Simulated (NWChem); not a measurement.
```csv
,SMILES,formula,geometry optimised at
A,CC#CC(F)F,C4H4F2,PBE-D3(BJ)/def2-SVP
B,C(/C=C/C)=C,C5H8,PBE0/def2-SVP
C,[SnH2],"SnH2, singlet",PBE0/def2-SVP
D,C[O][Pb][F],"CH3FOPb, singlet",PBE0/def2-SVP
```

Task: Rank by vertical ionisation energy (ΔSCF), lowest first, as NWChem gives it at PBE/def2-SVP; def2 core potentials past Kr. Flexible species stand in one conformer each, which need not be the lowest.

Result: B (8.33 eV), C (8.89 eV), D (9.21 eV), A (10.20 eV)
